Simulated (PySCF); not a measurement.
Gas-phase reaction: GaH + 3 HBr + 2 GaCl = 2 GaH₂Cl + GaBr₃

Method: PySCF energies (xtb for GFN2) plus ideal-gas RRHO corrections (1 bar). † marks an energy on the PBE0/def2-TZVP geometry and frequencies; other levels use their own. MP2 freezes the core. All species are closed-shell singlets. Br, Ga: all electrons, no relativistic terms. GaH, GaH₂Cl: computed as isolated molecules; such fragments, hydroxides, amides, oligomers or adducts are transient or little studied in the gas. MP2 isn't extrapolated to the basis-set limit; its ΔH°(298 K) is -493.9 kJ in def2-SVP and -493.0 kJ in def2-TZVPP. The harmonic model lacks anharmonicity and excited electronic states, which grow with temperature; levels with a mode under 35 cm⁻¹ are left out. Soft modes under 120 cm⁻¹ make the harmonic entropy rough for GaBr₃.

```json
[
 {"level": "GFN2-xTB", "ΔE electronic, kJ": "-362", "ΔH°(298 K), kJ": "-355", "ΔS°(298 K), J/K": "-376", "ΔG°(1800 K), kJ": "294"},
 {"level": "MP2/def2-SVP†", "ΔE electronic, kJ": "-504", "ΔH°(298 K), kJ": "-494", "ΔS°(298 K), J/K": "-386", "ΔG°(1800 K), kJ": "178"},
 {"level": "MP2/def2-TZVPP†", "ΔE electronic, kJ": "-503", "ΔH°(298 K), kJ": "-493", "ΔS°(298 K), J/K": "-386", "ΔG°(1800 K), kJ": "179"},
 {"level": "PBE/def2-SVP", "ΔE electronic, kJ": "-402", "ΔH°(298 K), kJ": "-392", "ΔS°(298 K), J/K": "-384", "ΔG°(1800 K), kJ": "274"},
 {"level": "PBE0/def2-TZVP", "ΔE electronic, kJ": "-438", "ΔH°(298 K), kJ": "-428", "ΔS°(298 K), J/K": "-386", "ΔG°(1800 K), kJ": "244"},
 {"level": "r2SCAN/def2-TZVP†", "ΔE electronic, kJ": "-478", "ΔH°(298 K), kJ": "-468", "ΔS°(298 K), J/K": "-386", "ΔG°(1800 K), kJ": "204"}
]
```
ΔH° is lowest at MP2/def2-SVP† and highest at GFN2-xTB. No reference value is set beside these.
